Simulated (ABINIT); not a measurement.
**MgTlF3 (Amm2): G0W0 with ABINIT, start to end**

Aim: the G0W0 gap of MgTlF3 (Amm2) on LDA, step by step.

Calculated with ABINIT 10.8.3; LDA and many-body steps on it, plane waves.

## Step 1: Set-up

It takes space group Amm2 (No. 38, orthorhombic). Conventional cell: a = 4.077 Å, b = 5.767 Å, c = 5.763 Å, α = 90.00°, β = 90.00°, γ = 90.00°. Mg has 6 F at 2.03 to 2.04 Å nearest. Nearest to Tl lie 12 F at 2.88 Å. F has 2 Mg at 2.04 Å nearest. Nearest to F lie 2 Mg at 2.03 to 2.04 Å. Farther neighbours and most contacts between anions are not listed.

The cell and positions are those that the Materials Project relaxed with its own functionals (PBE, PBE+U or r2SCAN), kept fixed. Spin-orbit coupling is left out unless a step names it.

## Step 2: Ground state

This step: ABINIT 10.8.3; DFT, LDA, plane waves, norm-conserving pseudopotentials.

The ground-state density comes first.

run.abi

```
acell 3*1.0 Angstrom
rprim 
  4.077044878800 0.000000000000 0.000000000000
  0.000000000000 2.883305162700 2.881543206600
  0.000000000000 -2.883305162700 2.881543206600
ntypat 3
znucl 12 81 9
natom 5
typat 1 2 3 3 3
xred 
  0.000000000000 0.499222060000 0.499222060000
  0.500000000000 0.997749980000 0.997749980000
  0.500000000000 0.497407680000 0.497407680000
  0.000000000000 0.998264970000 0.497364630000
  0.000000000000 0.497364630000 0.998264970000
pp_dirpath "pseudos"
pseudos "Mg.upf, Tl.upf, F.upf"
ecut 38
ngkpt 6 6 6
nshiftk 1
shiftk 0 0 0
kptopt 1
chksymbreak 0
nband 32
occopt 1
tolvrs 1e-10
nstep 60
prtwf 0
optforces 0
optstress 0
indata_prefix "in"
outdata_prefix "out"
tmpdata_prefix "tmp"
```

The run is started by

```bash
OMP_NUM_THREADS=1 mpirun -n 4 abinit run.abi > log
```

Numbers of over 12 decimals in the logs are rounded to 6 here.

Log:

```text
.Version 10.8.3 of ABINIT. v10.8.2 released Aug 2026.

 Symmetries : space group Am m 2 (# 38); Bravais oC (1-face-center ortho.)
================================================================================
 Values of the parameters that define the memory need of the present run
     intxc =       0    ionmov =       0      iscf =       7    lmnmax =       6
     lnmax =       6     mgfft =      45  mpssoang =       3    mqgrid =    3001
     natom =       5  nloc_mem =       1    nspden =       1   nspinor =       1
    nsppol =       1      nsym =       4    n1xccc =    2501    ntypat =       3
    occopt =       1   xclevel =       1
-    mband =          32        mffmem =           1         mkmem =          13
       mpw =        5137          nfft =       91125          nkpt =          52
================================================================================
  Rough estimation (10% accuracy) of disk space for files :
================================================================================

--------------------------------------------------------------------------------
------------- Echo of variables that govern the present computation ------------
--------------------------------------------------------------------------------
 -outvars: echo values of preprocessed input variables --------
            acell      1.8897261259E+00  1.8897261259E+00  1.8897261259E+00 Bohr

      chksymbreak           0
             ecut      3.80000000E+01 Hartree
-          fftalg         312

              ixc       -1012
              kpt      0.00000000E+00  0.00000000E+00  0.00000000E+00
                       1.66666667E-01  0.00000000E+00  0.00000000E+00
                       3.33333333E-01  0.00000000E+00  0.00000000E+00
                       5.00000000E-01  0.00000000E+00  0.00000000E+00
                       0.00000000E+00  1.66666667E-01  0.00000000E+00
                       1.66666667E-01  1.66666667E-01  0.00000000E+00
                       3.33333333E-01  1.66666667E-01  0.00000000E+00
                       5.00000000E-01  1.66666667E-01  0.00000000E+00
                       0.00000000E+00  3.33333333E-01  0.00000000E+00
   [... 39 further rows ...]
                       0.00000000E+00  5.00000000E-01  5.00000000E-01
                       1.66666667E-01  5.00000000E-01  5.00000000E-01
                       outvar_i_n : Printing only first  50 k-points.
         kptrlatt        6    0    0      0    6    0      0    0    6
          kptrlen      4.62192644E+01
P           mkmem          13
            natom           5
            nband          32
            ngfft          45      45      45
             nkpt          52
            nstep          60
             nsym           4
           ntypat           3
              occ      2.000000  2.000000  2.000000  2.000000  2.000000  2.000000
                       2.000000  2.000000  2.000000  2.000000  2.000000  2.000000
                       2.000000  2.000000  2.000000  2.000000  2.000000  2.000000
                       2.000000  2.000000  2.000000  2.000000  2.000000  2.000000
                       2.000000  2.000000  0.000000  0.000000  0.000000  0.000000
                       0.000000  0.000000
        optforces           0
        optstress           0
            prtwf           0
            rprim      4.0770448788E+00  0.0000000000E+00  0.0000000000E+00
[...]
spgroup          38

           tolvrs      1.00000000E-10

             xred      0.0000000000E+00  4.9922206000E-01  4.9922206000E-01
[...]
znucl       12.00000   81.00000    9.00000

================================================================================

 chkinp: Checking input parameters for consistency.

================================================================================
== DATASET  1 ==================================================================
-   mpi_nproc: 4, omp_nthreads: 1 (-1 if OMP is not activated)

--- !DatasetInfo
iteration_state: {dtset: 1, }
dimensions: {natom: 5, nkpt: 52, mband: 32, nsppol: 1, nspinor: 1, nspden: 1, mpw: 5137, }
cutoff_energies: {ecut:  38.0, pawecutdg:  -1.0, }
electrons: {nelect:   5.20000000E+01, charge:   0.00000000E+00, occopt:   1.00000000E+00, tsmear:   1.00000000E-02, }

 Real(R)+Recip(G) space primitive vectors, cartesian coordinates (Bohr,Bohr^-1):
 R(1)=  7.7044982  0.0000000  0.0000000  G(1)=  0.1297943  0.0000000  0.0000000
 R(2)=  0.0000000  5.4486571  5.4453275  G(2)=  0.0000000  0.0917657  0.0918218
 R(3)=  0.0000000 -5.4486571  5.4453275  G(3)=  0.0000000 -0.0917657  0.0918218
 Unit cell volume ucvol=  4.5718064E+02 bohr^3
 Angles (23,13,12)=  9.00350235E+01  9.00000000E+01  9.00000000E+01 degrees

 getcut: wavevector=  0.0000  0.0000  0.0000  ngfft=  45  45  45
         ecut(hartree)=     38.000   => boxcut(ratio)=   2.05803

--- Pseudopotential description ------------------------------------------------
- Mg Generated using ONCVPSP code by D. R. Hamann
- 12.00000  10.00000  180309                  znucl, zion, pspdat
12 -1012 1 -1 1510                            pspcod,pspxc,lmax,lloc,mmax
     nproj     2     2     0
  pspatm : epsatm=    9.23542517
         --- l  ekb(1:nproj) -->
[...]
pspatm: atomic psp has been read  and splines computed

- Tl Generated using ONCVPSP code by D. R. Hamann
- 81.00000  21.00000  180309                  znucl, zion, pspdat
12 -1012 2 -1 1936                            pspcod,pspxc,lmax,lloc,mmax
     nproj     2     2     2
  pspatm : epsatm=   25.97486215
         --- l  ekb(1:nproj) -->
[...]
pspatm: atomic psp has been read  and splines computed

- F Generated using ONCVPSP code by D. R. Hamann
-  9.00000   7.00000  201202                  znucl, zion, pspdat
12 -1012 2 -1 824                             pspcod,pspxc,lmax,lloc,mmax
     nproj     2     2     1
  pspatm : epsatm=    4.94580260
         --- l  ekb(1:nproj) -->
[...]
2   -2.364936
 pspatm: atomic psp has been read  and splines computed

   2.60248015E+03                                ecore*ucvol(ha*bohr**3)
--------------------------------------------------------------------------------

_setup2: Arith. and geom. avg. npw (full set) are    5114.356    5114.341

================================================================================

--- !BeginCycle
iteration_state: {dtset: 1, }
solver: {iscf: 7, nstep: 60, nline: 4, wfoptalg: 0, }
tolerances: {tolvrs: 1.00E-10, }

     iter   Etot(hartree)      deltaE(h)  residm     vres2
 ETOT  1  -324.46218512067    -3.245E+02 1.960E-01 5.311E+02
 ETOT  2  -324.67545774592    -2.133E-01 1.461E-02 4.163E+02
 ETOT  3  -324.85072777095    -1.753E-01 6.728E-03 2.174E+01
 ETOT  4  -324.85553434491    -4.807E-03 4.450E-03 9.416E-01
 ETOT  5  -324.85574988763    -2.155E-04 1.848E-03 5.694E-02
 ETOT  6  -324.85575721202    -7.324E-06 2.943E-03 1.126E-02
 ETOT  7  -324.85575938606    -2.174E-06 4.721E-04 1.041E-04
 ETOT  8  -324.85575940078    -1.472E-08 5.131E-04 1.392E-05
 ETOT  9  -324.85575940270    -1.924E-09 2.629E-04 3.156E-06
 ETOT 10  -324.85575940359    -8.844E-10 1.005E-04 1.490E-08
 ETOT 11  -324.85575940359    -2.103E-12 1.663E-04 2.211E-09
 ETOT 12  -324.85575940359    -4.377E-12 8.761E-05 1.089E-10
 ETOT 13  -324.85575940359     0.000E+00 1.590E-04 6.168E-12

 At SCF step   13       vres2   =  6.17E-12 < tolvrs=  1.00E-10 =>converged.

--- !ResultsGS
iteration_state: {dtset: 1, }
comment   : Summary of ground state results
lattice_vectors:
- [  7.7044982,   0.0000000,   0.0000000, ]
- [  0.0000000,   5.4486571,   5.4453275, ]
- [  0.0000000,  -5.4486571,   5.4453275, ]
lattice_lengths: [   7.70450,    7.70321,    7.70321, ]
lattice_angles: [ 90.035,  90.000,  90.000, ] # degrees, (23, 13, 12)
lattice_volume:   4.5718064E+02
convergence: {deltae:  0.000E+00, res2:  6.168E-12, residm:  1.590E-04, diffor:  0.000E+00, }
etotal    :  -3.24855759E+02
entropy   :   0.00000000E+00
fermie    :   1.33081690E-01
cartesian_stress_tensor: null
pressure_GPa: null
xred      :
- [  0.0000E+00,   4.9922E-01,   4.9922E-01, Mg]
- [  5.0000E-01,   9.9775E-01,   9.9775E-01, Tl]
- [  5.0000E-01,   4.9741E-01,   4.9741E-01,  F]
- [  0.0000E+00,   9.9826E-01,   4.9736E-01,  F]
- [  0.0000E+00,   4.9736E-01,   9.9826E-01,  F]
cartesian_forces: null
force_length_stats: {min: null, max: null, mean: null, }

 Integrated electronic density in atomic spheres:
 ------------------------------------------------
 Atom  Sphere_radius  Integrated_density
[...]
================================================================================

 ----iterations are completed or convergence reached----

 Mean square residual over all n,k,spin=   51.125E-08; max=  15.901E-05
 reduced coordinates (array xred) for    5 atoms
       0.000000000000      0.499222060000      0.499222060000
       0.500000000000      0.997749980000      0.997749980000
       0.500000000000      0.497407680000      0.497407680000
       0.000000000000      0.998264970000      0.497364630000
       0.000000000000      0.497364630000      0.998264970000
 rms dE/dt=  0.0000E+00; max dE/dt=  0.0000E+00; dE/dt below (all hartree)
    1       0.000000000000      0.000000000000      0.000000000000
    2       0.000000000000      0.000000000000      0.000000000000
    3       0.000000000000      0.000000000000      0.000000000000
    4       0.000000000000      0.000000000000      0.000000000000
    5       0.000000000000      0.000000000000      0.000000000000

 cartesian coordinates (angstrom) at end:
    1      0.000000     0.000000     2.877060
    2      2.038522     0.000000     5.750119
    3      2.038522     0.000000     2.866603
    4      0.000000     1.444249     4.309721
    5      0.000000    -1.444249     4.309721
 length scales=  1.889726125908  1.889726125908  1.889726125908 bohr
              =  1.000000000000  1.000000000000  1.000000000000 angstroms
 prteigrs : about to open file out_EIG
 Fermi (or HOMO) energy (hartree) =   0.13308   Average Vxc (hartree)=  -0.40922
 Eigenvalues (hartree) for nkpt=  52  k points:
 kpt#   1, nband= 32, wtk=  0.00463, kpt=  0.0000  0.0000  0.0000 (reduced coord)
  -4.42126   -2.51478   -2.39894   -2.39894   -2.39894   -1.31755   -1.31754   -1.31754
  -0.65380   -0.62875   -0.62873   -0.17528   -0.17527   -0.17188   -0.17188   -0.17188
  -0.02848   -0.02847   -0.02847    0.01982    0.04327    0.04329    0.04332    0.04723
   0.04727    0.04729    0.43460    0.45158    0.45164    0.45168    0.55453    0.55454
 prteigrs : prtvol=0 or 1, do not print more k-points.

--- !EnergyTerms
iteration_state     : {dtset: 1, }
comment             : Components of total free energy in Hartree
kinetic             :  1.35520377982529E+02
hartree             :  8.52759692159731E+01
xc                  : -5.87565707813101E+01
Ewald energy        : -1.95635521582980E+02
psp_core            :  5.69245478606807E+00
local_psp           : -2.84299321389939E+02
non_local_psp       : -1.26531476339348E+01
total_energy        : -3.24855759403594E+02
total_energy_eV     : -8.83977554336266E+03
band_energy         : -4.12592450613049E+01

== END DATASET(S) ==============================================================
================================================================================

 -outvars: echo values of variables after computation  --------
           etotal     -3.2485575940E+02
            nband          32
             nkpt          52
          spgroup          38
 [... the other variables as echoed above ...]

 Calculation completed.
```

Elapsed: 2.9 min, on 4 MPI ranks of Arm Neoverse N1, shared host; peak memory 0.44 GiB.

This step gave:

```
total energy               : -8839.7755 eV
gap                        : 4.043 eV
k of the valence top       : 0.5, 0.5, 0
k of the conduction bottom : 0, 0.5, 0
least direct gap           : 4.055 eV
```

The gap is indirect, with the least direct gap 0.012 eV higher.

(Part 1 of 3 ends here.)

[Paths, hosts, dates, memory and timing lines, banners, echoed tables and standing remarks are left out of the program output.]

[Logs are printed without paths, hosts, clocks, repeated set-up lines and the standing remarks that a program may print on its own settings, such as how far it seeks lower states.]

[Runs of the session that timed out or met a known fault of the program may be left out.]

[Hosts, paths, dates, database ids (printed as entryN), source tags and the programs' standing remarks are cut or masked in the printed files.]

[G0W0 gaps are taken among the corrected bands and points alone; a level outside them can change the order at an edge.]

[Where the unnamed code stands beside ABINIT at settings called matched, ABINIT's density can come from a denser mesh and the files from another edition; pairs whose starting gaps differed by over 0.03 eV were left out, so agreement reads better than it is.]
